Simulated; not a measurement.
Input and output of a self-consistent single point for InSb (R3m, 2 atoms in the cell) (unnamed code).

Computed with LDA (PW92), PAW files made with PBE (plane waves; the unnamed code).

```xyz
2
Lattice="0.0000 3.2303 3.2303 3.2303 0.0000 3.2303 3.2303 3.2303 0.0000" Properties=species:S:1:pos:R:3 pbc="T T T"
In     0.0289     0.0289     0.0289
Sb     1.6151     1.6151     1.6151
```

Reference input (self-consistent single point, DFT, LDA (PW92), plane waves, PAW files made with PBE): basis.ecutwfc = 420 eV; kpoints.mp_grid.grid = 7 7 7; hamiltonian.xc = lda; hamiltonian.pseudopotentials = {kind: paw} (the program's default PAW files); scf.occupations.method = fermi_dirac; scf.occupations.width = 0.01 eV. This run's input differs from it in these lines:

Input for the unnamed code:
```diff
@@ -12,3 +12,3 @@
 kpoints:
-  mp_grid: { grid: [7, 7, 7] }
+  mp_grid: { grid: [12, 12, 12] }
 hamiltonian:
@@ -17,3 +17,3 @@
 scf:
-  occupations: { method: fermi_dirac, width: 0.01 eV }
+  occupations: { method: methfessel_paxton, width: 0.05 eV }
 output:
```

Output (repeated stretches shortened):

```
SCF iter   1: F=—  HF=-11793.357483 eV  |F-HF|=—  |Δ(HF+E_count)|=         —  Δρ=2.15e-2  dr2=3.01e-1  ethr=3.10e-3  ⟨swp⟩=6.1  Hψ=18389  notcnv=0
all-band conjugate gradients solve this SCF's bands
preconditioner: auto → none
SCF iter   2: F=—  HF=-11793.274126 eV  |F-HF|=—  |Δ(HF+E_count)|=   8.34e-2  S|Δr|=    0.00e0  Δρ=9.76e-3  dr2=5.39e-2  ethr=1.07e-3  ⟨swp⟩=2.9  Hψ=7739  notcnv=0
   [... lines left out ...]
SCF iter   5: F=—  HF=-11793.264893 eV  |F-HF|=—  |Δ(HF+E_count)|=   1.84e-5  S|Δr|=    0.00e0  Δρ=8.63e-5  dr2=2.06e-6  ethr=2.74e-7  ⟨swp⟩=2.2  Hψ=5636  notcnv=0
SCF iter   6: F=—  HF=-11793.264893 eV  |F-HF|=—  |Δ(HF+E_count)|=   1.57e-7  S|Δr|=    0.00e0  Δρ=2.06e-5  dr2=4.24e-7  ethr=7.37e-9  ⟨swp⟩=2.0  Hψ=6049  notcnv=0
SCF iter   7: F=-11793.264893 eV  HF=-11793.264893 eV  |F-HF|=2.08e-9  |Δ(HF+E_count)|=   1.50e-7  S|Δr|=    0.00e0  Δρ=3.00e-6  dr2=5.14e-9  ethr=3.57e-10  ⟨swp⟩=6.1  Hψ=15807  notcnv=0
SCF 1 converged in 7 iterations: F = -11793.264893 eV  dr2 = 5.14e-9
Stability not checked (fill_not_monotonic)
Free energy (F): -11793.264893 eV
Internal energy: -11793.264890 eV  (E = F + TS)
E sigma→0 (E₀):  -11793.264892 eV
Entropy (-TS):   -0.000003 eV (-0.001 meV/atom)
Fermi energy:    7.355918 eV
--- Forces (eV/Å), atoms counted from 1 ---
  atom   1  In    -0.21294744    -0.21294744    -0.21294744
  atom   2  Sb     0.21294807     0.21294807     0.21294807
--- Stress (GPa, compression-positive) ---
       -0.185013       0.548727       0.548727
        0.548727      -0.185013       0.548727
        0.548727       0.548727      -0.185013
  P = ⅓ Tr σ = -0.1850 GPa (-1.850 kbar)
  The stress holds the Pulay correction. Without it, at fixed plane waves, as pw.x and ABINIT print it: P = -0.2000 GPa
```

The run converged in 7 iterations. Against the reference run the free energy drops by 5.4 meV/atom, the pressure hardly changes (-0.16 to -0.19 GPa) and the largest force moves little (0.365 to 0.369 eV/Å).

The starting cell has typed, rounded lattice constants, without a prior relaxation at this level. Its lattice was rescaled by up to half a per cent. One atom was moved a little off its site on purpose. The unnamed code's pressure includes its estimate of the finite-basis (Pulay) stress. The run gives no clean gap (levels at the Fermi energy touch, overlap or are partly filled at this smearing), which alone does not show that the compound is a metal.
